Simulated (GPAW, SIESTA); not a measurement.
A GPAW input for a self-consistent single point of Y₃PbC (P1, 5 atoms in the cell) (DFT PBEsol, plane waves, GPAW PAW datasets PBEsol (made by gpaw-setup)):

```python
from ase import Atoms
from ase.units import GPa
from gpaw import GPAW, PW

atoms = Atoms(['Y', 'Y', 'Y', 'Pb', 'C'],
              cell=[[4.909530, 0.000000, 0.000000],
                    [0.000000, 4.909530, 0.000000],
                    [0.000000, 0.000000, 4.909530]],
              positions=[[2.414325, -0.048423, 2.484419],
                         [0.003127, 2.411100, 2.416485],
                         [2.482199, 2.485931, -0.005513],
                         [-0.021219, 0.012244, 0.021803],
                         [2.485862, 2.503443, 2.447101]],
              pbc=True)

calc = GPAW(mode=PW(900),
            xc='PBEsol',
            kpts={'size': (4, 4, 4), 'gamma': True},
            occupations={'name': 'methfessel-paxton', 'width': 0.05, 'order': 0},
            nbands=-9,
            symmetry={'symmorphic': False, 'tolerance': 0.0005},
            maxiter=120,
            txt='-')

atoms.calc = calc

energy = atoms.get_potential_energy()
print('Energy (eV):', round(energy, 6))
forces = atoms.get_forces()
print('Forces (eV/Ang):')
print(forces.round(5))
stress = atoms.get_stress()
print('Stress (GPa, Voigt):', (stress / GPa).round(4))
```

Q: Write the same calculation as an input for SIESTA.

A: One input that does it (others would too):

```
# files in the folder: Y.psml Pb.psml C.psml (PseudoDojo PBEsol standard)
SystemName  Y3PbC
SystemLabel Y3PbC

NumberOfAtoms                5
NumberOfSpecies              3
%block ChemicalSpeciesLabel
  1 39 Y
  2 82 Pb
  3 6 C
%endblock ChemicalSpeciesLabel
LatticeConstant              1.0 Bohr
%block LatticeVectors
     9.277667101    0.000000000    0.000000000
     0.000000000    9.277667101    0.000000000
     0.000000000    0.000000000    9.277667101
%endblock LatticeVectors
AtomicCoordinatesFormat      Ang
%block AtomicCoordinatesAndAtomicSpecies
     2.414325201   -0.048422694    2.484418561  1
     0.003127371    2.411099640    2.416485395  1
     2.482199454    2.485930696   -0.005513402  1
    -0.021218989    0.012244368    0.021803223  2
     2.485861963    2.503442990    2.447101224  3
%endblock AtomicCoordinatesAndAtomicSpecies

XC.functional                GGA
XC.authors                   PBEsol
PAO.BasisSize                TZP
PAO.EnergyShift              0.01 Ry
MeshCutoff                   300 Ry
%block kgrid.MonkhorstPack
    4   0   0  0.0
    0   4   0  0.0
    0   0   4  0.0
%endblock kgrid.MonkhorstPack
OccupationFunction           MP
OccupationMPOrder            0
ElectronicTemperature        0.05 eV

MaxSCFIterations             150
SCF.Mixer.Method             Pulay
SCF.Mixer.Weight             0.1
SCF.Mixer.History            8
SCF.DM.Tolerance             1.0E-05
Diag.ParallelOverK           true
WriteForces                  true
Charge.Mulliken              end
```

Basis, cutoffs, solver keys and any potentials are the target program's own. This input uses DFT, GGA PBEsol, numerical atomic orbitals TZP, PseudoDojo PBEsol standard norm-conserving potentials (rewritten from UPF to PSML).

The starting cell comes from a database of computed structures (which also holds hypothetical and non-ambient phases and stackings), without a prior relaxation at this level. Its atoms were displaced at random from the sites of space group no. 221.
